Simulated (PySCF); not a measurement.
Gas-phase reaction: 5 SiH₂Cl + 2 SiCl₂F₂ → 3 SiHCl₃ + SiHF + 3 SiH₂F

Computed with PySCF and rigid-rotor harmonic-oscillator thermochemistry at 1 bar. † marks an energy on the PBE0/def2-TZVP geometry and frequencies; other levels use their own. CCSD(T) freezes the core. 6-31G* has spherical d functions here. Open shells (unrestricted): SiH₂Cl (multiplicity 2), SiH₂F (multiplicity 2); the rest are closed-shell singlets. SiH₂Cl, SiHF, SiH₂F: computed as isolated molecules; such fragments, hydroxides, amides, oligomers or adducts are transient or little studied in the gas. CCSD(T) isn't extrapolated to the basis-set limit; its ΔH°(298 K) is -41.8 kJ in def2-SVP and -41.3 kJ in def2-TZVPP. The harmonic model lacks anharmonicity and excited electronic states, which grow with temperature; levels with a mode under 35 cm⁻¹ are left out.

```
level               ΔE electronic, kJ  ΔH°(298 K), kJ  ΔS°(298 K), J/K  ΔG°(1400 K), kJ
------------------  -----------------  --------------  ---------------  ---------------
BLYP/def2-TZVP†                   -45             -42              -25               -5
CCSD(T)/def2-SVP†                 -44             -42              -25               -4
HF/6-31G*                          63              67              -26              108
PBE/def2-SVP                      -23             -20              -26               19
r2SCAN/def2-TZVP†                   6               8              -25               46
ωB97M-V/def2-TZVP†                -65             -62              -25              -24
ωB97X-V/def2-TZVP†                -50             -47              -25              -10
```
ΔH° is lowest at ωB97M-V/def2-TZVP† and highest at HF/6-31G*. No reference value is set beside these.
